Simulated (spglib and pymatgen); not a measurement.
A powder of YbFe₂ is hexagonal.

Simulated powder pattern, Cu Kα, λ = 1.54184 Å (kinematic, ideal powder, no thermal factors, no anomalous dispersion; the 18 strongest lines at most, above 1 %, up to 2θ = 90°):

| 2θ (°) | I/Imax (%) |
|---|---|
| 20.22 | 14 |
| 21.46 | 9.0 |
| 22.92 | 15 |
| 29.66 | 16 |
| 35.41 | 69 |
| 38.53 | 100 |
| 41.11 | 16 |
| 41.78 | 93 |
| 42.60 | 50 |
| 59.68 | 13 |
| 63.56 | 13 |
| 65.64 | 43 |
| 67.92 | 25 |
| 71.34 | 26 |
| 74.91 | 21 |
| 82.24 | 11 |
| 82.58 | 9.0 |
| 87.56 | 19 |

Index the lines and give the lattice centring and cell parameters.

Centring P, a = b = 5.070 Å, c = 8.280 Å, α = β = 90.00°, γ = 120.00°. Lines: 20.22° (1 0 -1 0), 21.46° (0002), 22.92° (1 0 -1 1), 29.66° (1 0 -1 2), 35.41° (1 1 -2 0), 38.53° (1 0 -1 3), 41.11° (2 0 -2 0), 41.78° (1 1 -2 2), 42.60° (2 0 -2 1), 59.68° (1 0 -1 5), 63.56° (3 0 -3 0), 65.64° (2 1 -3 3), 67.92° (3 0 -3 2)+(0006), 71.34° (2 0 -2 5), 74.91° (2 2 -4 0), 82.24° (2 1 -3 5), 82.58° (2 0 -2 6)+(3 1 -4 2), 87.56° (3 1 -4 3). The structure behind the pattern has space group P6₃/mmc (No. 194); the lines alone need not fix it.

Structure: Materials Project mp-1103467, relaxed with DFT. Worked out with spglib and pymatgen to 0.01 Å.
